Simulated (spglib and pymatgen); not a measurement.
Space group Cmcm (No. 63); a = 9.7947 Å, b = 8.0135 Å, c = 10.3077 Å, α = 90.00°, β = 90.00°, γ = 90.00°

```tsv
atom	site	symmetry	x	y	z
Ho	4c	m2m	0.0000	0.6214	0.2500
Ho	8e	2..	0.2037	0.0000	0.0000
In	4c	m2m	0.0000	0.0065	0.2500
In	8f	m..	0.0000	0.3081	0.0447
In	8g	..m	0.2172	0.2917	0.2500
```

All In atoms are moved by 0.15 Å along [111], the rest is kept.

Problem. Which space group has the crystal after this change?

Solution. Triclinic, point group 1 (order 1, from 8), Pearson symbol aP16. (No energy is implied.) Sites in one of the equivalent settings:

Space group P1 (No. 1); a = b = 6.328 Å, c = 10.308 Å, α = β = 90.00°, γ = 101.42°

```
atom  site  symmetry       x       y       z
----  ----  --------  ------  ------  ------
Ho      1a         1  0.3786  0.3786  0.2500
Ho      1a         1  0.6214  0.6214  0.7500
Ho      1a         1  0.2037  0.7963  0.5000
Ho      1a         1  0.7963  0.2037  0.5000
Ho      1a         1  0.7963  0.2037  0.0000
Ho      1a         1  0.2037  0.7963  0.0000
In      1a         1  0.9751  0.9935  0.2592
In      1a         1  0.9881  0.0065  0.7592
In      1a         1  0.6735  0.6919  0.0539
In      1a         1  0.2897  0.3081  0.9645
In      1a         1  0.2897  0.3081  0.5539
In      1a         1  0.6735  0.6919  0.4645
In      1a         1  0.9071  0.4911  0.2592
In      1a         1  0.0562  0.5089  0.7592
In      1a         1  0.4905  0.0745  0.7592
In      1a         1  0.4727  0.9255  0.2592
```

Structure: Materials Project mp-1188109, relaxed with DFT. (spglib and pymatgen; tolerance 0.01 Å.)
